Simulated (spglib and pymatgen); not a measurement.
Space group P2₁/m (No. 11); a = 11.043 Å, b = 3.967 Å, c = 21.537 Å, α = 90.00°, β = 101.42°, γ = 90.00°

```
atom  site  symmetry       x       y       z
----  ----  --------  ------  ------  ------
Pr      2e         m  0.3033  0.2500  0.2341
Pr      2e         m  0.9093  0.2500  0.1363
Pr      2e         m  0.6916  0.2500  0.2668
Pr      2e         m  0.2014  0.7500  0.5368
Er      2e         m  0.5534  0.2500  0.5836
Er      2e         m  0.0297  0.7500  0.3510
Er      2e         m  0.1799  0.7500  0.0462
Er      2e         m  0.5223  0.7500  0.0874
S       2e         m  0.0856  0.2500  0.9636
S       2e         m  0.2046  0.2500  0.6349
S       2e         m  0.2539  0.7500  0.3240
S       2e         m  0.6356  0.2500  0.0358
S       2e         m  0.4942  0.7500  0.2198
S       2e         m  0.2526  0.2500  0.8269
S       2e         m  0.1253  0.7500  0.1630
S       2e         m  0.3568  0.2500  0.4862
S       2e         m  0.0579  0.2500  0.4443
S       2e         m  0.9628  0.2500  0.2710
S       2e         m  0.5454  0.2500  0.3655
S       2e         m  0.3418  0.2500  0.0986
```

Question: List all atoms of the conventional cell.

Answer: 40 atoms, in fractional coordinates:

| atom | x | y | z |
|---|---|---|---|
| Pr | 0.3033 | 0.2500 | 0.2341 |
| Pr | 0.6967 | 0.7500 | 0.7659 |
| Pr | 0.0907 | 0.7500 | 0.8637 |
| Pr | 0.9093 | 0.2500 | 0.1363 |
| Pr | 0.3084 | 0.7500 | 0.7332 |
| Pr | 0.6916 | 0.2500 | 0.2668 |
| Pr | 0.2014 | 0.7500 | 0.5368 |
| Pr | 0.7986 | 0.2500 | 0.4632 |
| Er | 0.4466 | 0.7500 | 0.4164 |
| Er | 0.5534 | 0.2500 | 0.5836 |
| Er | 0.0297 | 0.7500 | 0.3510 |
| Er | 0.9703 | 0.2500 | 0.6490 |
| Er | 0.1799 | 0.7500 | 0.0462 |
| Er | 0.8201 | 0.2500 | 0.9538 |
| Er | 0.4777 | 0.2500 | 0.9126 |
| Er | 0.5223 | 0.7500 | 0.0874 |
| S | 0.0856 | 0.2500 | 0.9636 |
| S | 0.9144 | 0.7500 | 0.0364 |
| S | 0.2046 | 0.2500 | 0.6349 |
| S | 0.7954 | 0.7500 | 0.3651 |
| S | 0.2539 | 0.7500 | 0.3240 |
| S | 0.7461 | 0.2500 | 0.6760 |
| S | 0.3644 | 0.7500 | 0.9642 |
| S | 0.6356 | 0.2500 | 0.0358 |
| S | 0.4942 | 0.7500 | 0.2198 |
| S | 0.5058 | 0.2500 | 0.7802 |
| S | 0.2526 | 0.2500 | 0.8269 |
| S | 0.7474 | 0.7500 | 0.1731 |
| S | 0.1253 | 0.7500 | 0.1630 |
| S | 0.8747 | 0.2500 | 0.8370 |
| S | 0.3568 | 0.2500 | 0.4862 |
| S | 0.6432 | 0.7500 | 0.5138 |
| S | 0.0579 | 0.2500 | 0.4443 |
| S | 0.9421 | 0.7500 | 0.5557 |
| S | 0.0372 | 0.7500 | 0.7290 |
| S | 0.9628 | 0.2500 | 0.2710 |
| S | 0.4546 | 0.7500 | 0.6345 |
| S | 0.5454 | 0.2500 | 0.3655 |
| S | 0.3418 | 0.2500 | 0.0986 |
| S | 0.6582 | 0.7500 | 0.9014 |

Structure: Materials Project mp-1199144, relaxed with DFT. Analysis: spglib and pymatgen, 0.01 Å.
